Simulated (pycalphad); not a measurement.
All values are pycalphad results on the COST 507 light-alloy database (1999) (1 atm), not direct measurements. The database dates from 1999; later assessments differ in places, in temperatures and in the compounds included. Kinetics are ignored, which matters at the lower temperatures.

How does the equilibrium phase assembly of Mg-0.56Zn-1.16Cu (at.%) change on cooling from 777 °C to 77 °C?


```
T (°C)          phases above             phases below
------  --------------------  -----------------------
635.8                 liquid             hcp + liquid
463.1           hcp + liquid     CUMG2 + hcp + liquid
440.3   CUMG2 + hcp + liquid  CUMG2 + hcp + LAVES_C15
```
Changes were sought between steps of 20 K, so a narrower field can be missed.

Database names, with the compositions (at.%) that they take in these runs: CUMG2: Mg 67 Cu 33; LAVES_C15: Zn 32-36 Mg 33 Cu 30-34.
